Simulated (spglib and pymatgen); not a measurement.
Simulated powder pattern, Co Kα, λ = 1.79026 Å (kinematic, ideal powder, no thermal factors, no anomalous dispersion; the 14 strongest lines at most, above 1 %, up to 2θ = 90°):

| 2θ (°) | I/Imax (%) |
|---|---|
| 14.59 | 29 |
| 17.84 | 20 |
| 19.12 | 43 |
| 26.19 | 21 |
| 27.97 | 76 |
| 29.23 | 79 |
| 30.83 | 100 |
| 34.30 | 28 |
| 34.87 | 54 |
| 36.14 | 26 |
| 36.49 | 34 |
| 39.44 | 33 |
| 47.78 | 24 |
| 53.84 | 40 |

Problem. Pick the candidate that matches the pattern.
A. Rb(TeO3)2, Fd-3m, origin choice 1 (No. 227), a = b = c = 10.3841 Å, α = β = γ = 90.00°
B. RbPO3, Pnma (No. 62), a = 4.5178 Å, b = 6.0976 Å, c = 12.7585 Å, α = β = γ = 90.00°
C. Rb2MoO4, Pnma (No. 62), a = 8.1093 Å, b = 6.3349 Å, c = 11.0886 Å, α = β = γ = 90.00°
D. Rb2Mo3O10, C2/c (No. 15), a = 14.1671 Å, b = 8.1530 Å, c = 9.1871 Å, α = γ = 90.00°, β = 98.06°

Solution. D, Rb2Mo3O10, C2/c (No. 15), a = 14.1671 Å, b = 8.1530 Å, c = 9.1871 Å, α = γ = 90.00°, β = 98.06°

Other candidates: RbPO3, DFT-relaxed, Materials Project mp-9138; Rb(TeO3)2, DFT-relaxed, Materials Project mp-38070; Rb2MoO4, DFT-relaxed, Materials Project mp-1193851.

Structure: Materials Project mp-541075, relaxed with DFT. Analysis: spglib and pymatgen, 0.01 Å.
